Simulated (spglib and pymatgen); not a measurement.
Consider the following.

```
Y3(CoGe2)2
1.0
    5.30929    -2.08377     0.00000
    5.30929     2.08377     0.00000
   -2.45326     0.00000     7.64542
Y Co Ge
3 2 4
Direct
  0.62370   0.62370   0.69218
  0.37630   0.37630   0.30782
  0.00000   0.00000   0.00000
  0.68984   0.68984   0.36953
  0.31016   0.31016   0.63047
  0.90193   0.90193   0.59928
  0.09807   0.09807   0.40072
  0.29009   0.29009   0.91932
  0.70991   0.70991   0.08068
```

Question: Find the space group, the conventional cell and the occupied Wyckoff positions.

Answer: Monoclinic, point group 2/m, Pearson symbol mS18; the primitive cell holds 9 atoms. Sites, in one of the equivalent choices of origin:

Space group C2/m (No. 12); a = 10.619 Å, b = 4.168 Å, c = 8.029 Å, α = γ = 90.00°, β = 107.79°

| atom | site | symmetry | x | y | z |
|---|---|---|---|---|---|
| Y | 4i | m | 0.3763 | 0.0000 | 0.3078 |
| Y | 2a | 2/m | 0.0000 | 0.0000 | 0.0000 |
| Co | 4i | m | 0.3102 | 0.0000 | 0.6305 |
| Ge | 4i | m | 0.0981 | 0.0000 | 0.4007 |
| Ge | 4i | m | 0.2099 | 0.5000 | 0.0807 |

The structure is the DFT-relaxed one (GGA, GGA+U or r2SCAN) of Materials Project entry mp-1101075. (spglib and pymatgen; tolerance 0.01 Å.)
